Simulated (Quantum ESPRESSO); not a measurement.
**Input and output of a self-consistent single point for K2H2C2O5 (C2/c, 22 atoms in the cell) (Quantum ESPRESSO)**

Computed with LDA (PZ), GBRV 1.5 ultrasoft (LDA) pseudopotentials (plane waves; Quantum ESPRESSO).

This input was run:

```fortran
&CONTROL
   calculation = 'scf'
   prefix = 'scf'
   outdir = './out'
   pseudo_dir = './'
   tprnfor = .true.
   tstress = .true.
/
&SYSTEM
   ibrav = 0
   nat = 22
   ntyp = 4
   ecutwfc = 40
   ecutrho = 200
   occupations = 'smearing'
   smearing = 'gaussian'
   degauss = 0.00147
/
&ELECTRONS
   conv_thr = 1.0d-9
   mixing_beta = 0.3
/
ATOMIC_SPECIES
K     39.0983  k_lda_v1.4.uspp.F.UPF
H      1.0080  h_lda_v1.4.uspp.F.UPF
C     12.0110  c_lda_v1.2.uspp.F.UPF
O     15.9990  o_lda_v1.2.uspp.F.UPF
ATOMIC_POSITIONS {angstrom}
K     5.34847564    2.06818197    1.31739250
K     0.22867336   -2.06818197    8.71376949
K     2.05677386    2.06818197    3.69818850
K     3.52037514   -2.06818197    6.33297351
H     4.24728139   -0.60823746    1.93912393
H     1.32986761    0.60823746    8.09203807
H     3.15796811   -0.60823746    3.07645707
H     2.41918089    0.60823746    6.95470493
C     6.58735968   -1.09636158    0.52663600
C    -1.01021068    1.09636158    9.50452599
C     0.81788982   -1.09636158    4.48894499
C     4.75925918    1.09636158    5.54221701
O     5.43915813   -1.44323093    0.91634665
O     0.13799087    1.44323093    9.11481535
O     1.96609137   -1.44323093    4.09923435
O     3.61105763    1.44323093    5.93192765
O     7.22688836   -0.09354621    0.91795163
O    -1.64973936    0.09354621    9.11321037
O     0.17836114   -0.09354621    4.09762937
O     5.39878786    0.09354621    5.93353263
O     3.70262475   -0.01777378    2.50779050
O     1.87452425    0.01777378    7.52337150
K_POINTS {automatic}
5 5 3  0 0 0
CELL_PARAMETERS {bohr}
   8.72425136    -5.89255723     0.00000000
   8.72425136     5.89255723     0.00000000
  -6.90921855     0.00000000    18.95614889
```

The program printed (abridged):

```
     Message from routine setup:
     using ibrav=0 with symmetry is DISCOURAGED, use correct ibrav instead
     G-vector sticks info
     --------------------
     sticks:   dense  smooth     PW     G-vecs:    dense   smooth      PW
     Sum        1637    1309    379                93113    66599   10223

     bravais-lattice index     =            0
     lattice parameter (alat)  =      10.5278  a.u.
     unit-cell volume          =    1949.0011 (a.u.)^3
     number of atoms/cell      =           22
     number of atomic types    =            4
     number of electrons       =       116.00
     number of Kohn-Sham states=           70
     kinetic-energy cutoff     =      40.0000  Ry
     charge density cutoff     =     200.0000  Ry
     scf convergence threshold =      1.0E-09
     mixing beta               =       0.3000
     number of iterations used =            8  plain     mixing
     Exchange-correlation= SLA  PZ   NOGX NOGC
                           (   1   1   0   0   0   0   0)

     crystal axes: (cart. coord. in units of alat)
               a(1) = (   0.828686  -0.559713   0.000000 )
               a(2) = (   0.828686   0.559713   0.000000 )
               a(3) = (  -0.656283   0.000000   1.800578 )

     reciprocal axes: (cart. coord. in units 2 pi/alat)
               b(1) = (  0.603365 -0.893314  0.219917 )
               b(2) = (  0.603365  0.893314  0.219917 )
               b(3) = ( -0.000000  0.000000  0.555377 )

     ./k_lda_v1.4.uspp.F.UPF
     Pseudo is Ultrasoft + core correction, Zval =  9.0
     Using radial grid of  841 points,  6 beta functions with:
     Q(r) pseudized with  6 coefficients,  rinner =    1.500   1.500   1.500
                                                       1.500   1.500

     ./h_lda_v1.4.uspp.F.UPF
     Pseudo is Ultrasoft, Zval =  1.0
     Using radial grid of  615 points,  2 beta functions with:
   [... lines left out ...]
        15        O      tau(  15) = (   0.3529104  -0.2590578   0.7358064  )
        16        O      tau(  16) = (   0.6481794   0.2590578   1.0647721  )
        17        O      tau(  17) = (   1.2972156  -0.0167914   0.1647709  )
        18        O      tau(  18) = (  -0.2961257   0.0167914   1.6358075  )
        19        O      tau(  19) = (   0.0320156  -0.0167914   0.7355183  )
        20        O      tau(  20) = (   0.9690743   0.0167914   1.0650602  )
        21        O      tau(  21) = (   0.6646156  -0.0031904   0.4501446  )
        22        O      tau(  22) = (   0.3364743   0.0031904   1.3504339  )

     number of k points=    24  Gaussian smearing, width (Ry)=  0.0015
                       cart. coord. in units 2pi/alat
        k(    1) = (   0.0000000   0.0000000   0.0000000), wk =   0.0266667
        k(    2) = (   0.0000000   0.0000000   0.1851257), wk =   0.0533333
        k(    3) = (   0.1206729   0.1786628   0.0439834), wk =   0.1066667
   [... 21 lines left out ...]

     Dense  grid:    93113 G-vectors     FFT dimensions: (  48,  48,  96)

     Smooth grid:    66599 G-vectors     FFT dimensions: (  45,  45,  90)

     Initial potential from superposition of free atoms

     starting charge     113.9886, renormalised to     116.0000
     Self-consistent Calculation

     iteration #  1     ecut=    40.00 Ry     beta= 0.30
     Davidson diagonalization with overlap
     ethr =  1.00E-02,  avg # of iterations =  5.8

     total energy              =    -601.90027437 Ry
     estimated scf accuracy    <       2.02033828 Ry

     iteration #  2     ecut=    40.00 Ry     beta= 0.30
     Davidson diagonalization with overlap
     ethr =  1.74E-03,  avg # of iterations =  2.0

     total energy              =    -602.21107999 Ry
     estimated scf accuracy    <       0.21661755 Ry

     iteration #  3     ecut=    40.00 Ry     beta= 0.30
     Davidson diagonalization with overlap
     c_bands:  1 eigenvalues not converged
     ethr =  1.87E-04,  avg # of iterations = 11.7

     total energy              =    -602.26073953 Ry
     estimated scf accuracy    <       0.07016964 Ry

   [... 9 blocks of this kind left out ...]

     iteration # 13     ecut=    40.00 Ry     beta= 0.30
     Davidson diagonalization with overlap
     ethr =  1.14E-11,  avg # of iterations =  3.0

     total energy              =    -602.26712491 Ry
     estimated scf accuracy    <          6.1E-09 Ry

     iteration # 14     ecut=    40.00 Ry     beta= 0.30
     Davidson diagonalization with overlap
     ethr =  5.23E-12,  avg # of iterations =  2.0
     End of self-consistent calculation

          k = 0.0000 0.0000 0.0000 (  8331 PWs)   bands (ev):

   -25.3611 -25.3424 -25.3358 -25.3204 -19.0124 -19.0102 -18.1990 -18.1726
   -16.7772 -16.7189 -16.5943 -16.4939 -15.9738 -15.9293  -9.2247  -9.1826
    -9.1352  -9.1085  -9.0975  -9.0753  -9.0706  -9.0625  -9.0495  -9.0320
    -8.9794  -8.9359  -7.6792  -7.6598  -5.4643  -5.0653  -4.5043  -3.9966
    -3.9809  -3.8776  -3.5966  -3.4733  -3.2635  -2.9827  -2.6478  -2.3889
    -2.1104  -2.0882  -1.3630  -1.3104  -0.1311   0.0167   0.3532   0.4690
     0.4816   0.5154   0.7913   0.8287   0.9094   0.9514   1.6009   1.8572
     2.0527   2.1111   5.5447   5.8596   7.1368   8.3657   8.6190   8.8087
     9.2877   9.8885  10.0056  10.5133  10.6131  10.6993

          k = 0.0000 0.0000 0.1851 (  8327 PWs)   bands (ev):

   -25.3580 -25.3500 -25.3290 -25.3227 -19.0119 -19.0108 -18.1924 -18.1792
   -16.7667 -16.7393 -16.5641 -16.5158 -15.9619 -15.9397  -9.2042  -9.1822
    -9.1243  -9.1135  -9.1088  -9.0973  -9.0726  -9.0689  -9.0378  -9.0319
    -8.9669  -8.9466  -7.6747  -7.6650  -5.3853  -5.1958  -4.3705  -4.1551
    -3.9035  -3.8832  -3.5611  -3.5017  -3.2129  -3.0852  -2.5460  -2.4278
    -2.1121  -2.0999  -1.3444  -1.3185  -0.1087  -0.0355   0.3760   0.4246
     0.5113   0.5190   0.7984   0.8168   0.9174   0.9386   1.6745   1.8018
     2.0664   2.0953   5.6241   5.7815   7.3217   7.8226   8.8362   8.8537
     9.5674  10.0046  10.0639  10.1655  10.3335  10.6238

   [... 22 blocks of this kind left out ...]

     the Fermi energy is     4.0630 ev

!    total energy              =    -602.26712491 Ry
     estimated scf accuracy    <          2.3E-10 Ry
     smearing contrib. (-TS)   =      -0.00000000 Ry
     internal energy E=F+TS    =    -602.26712491 Ry

     The total energy is F=E-TS. E is the sum of the following terms:
     one-electron contribution =    -291.61466217 Ry
     hartree contribution      =     192.70963541 Ry
     xc contribution           =    -124.72878246 Ry
     ewald contribution        =    -378.63331569 Ry

     convergence has been achieved in  14 iterations

   [... lines left out ...]
     atom   10 type  3   force =     0.00179667   -0.00355462   -0.00353772
     atom   11 type  3   force =     0.00179667    0.00355462   -0.00353772
     atom   12 type  3   force =    -0.00179667   -0.00355462    0.00353772
     atom   13 type  4   force =    -0.00706908   -0.00197035    0.00298717
     atom   14 type  4   force =     0.00706908    0.00197035   -0.00298717
     atom   15 type  4   force =     0.00706908   -0.00197035   -0.00298717
     atom   16 type  4   force =    -0.00706908    0.00197035    0.00298717
     atom   17 type  4   force =    -0.00001449    0.00178163    0.00063288
     atom   18 type  4   force =     0.00001449   -0.00178163   -0.00063288
     atom   19 type  4   force =     0.00001449    0.00178163   -0.00063288
     atom   20 type  4   force =    -0.00001449   -0.00178163    0.00063288
     atom   21 type  4   force =     0.00000000    0.04702566    0.00000000
     atom   22 type  4   force =     0.00000000   -0.04702566    0.00000000

     Total force =     0.114479     Total SCF correction =     0.000063

          total   stress  (Ry/bohr**3)                   (kbar)     P=      -28.51
  -0.00020756   0.00000000  -0.00003913          -30.53        0.00       -5.76
   0.00000000  -0.00017821  -0.00000000            0.00      -26.22       -0.00
  -0.00003913   0.00000000  -0.00019574           -5.76        0.00      -28.79

   JOB DONE.
```

The run converged in 14 iterations.

The starting cell comes from a database of computed structures (which also holds hypothetical and non-ambient phases and stackings), without a prior relaxation at this level. Its lattice was rescaled by a random factor within 2.5 % of one. Forces in this geometry exceed 1 eV/Å.

Cost on one core of a shared machine: roughly 10 min.
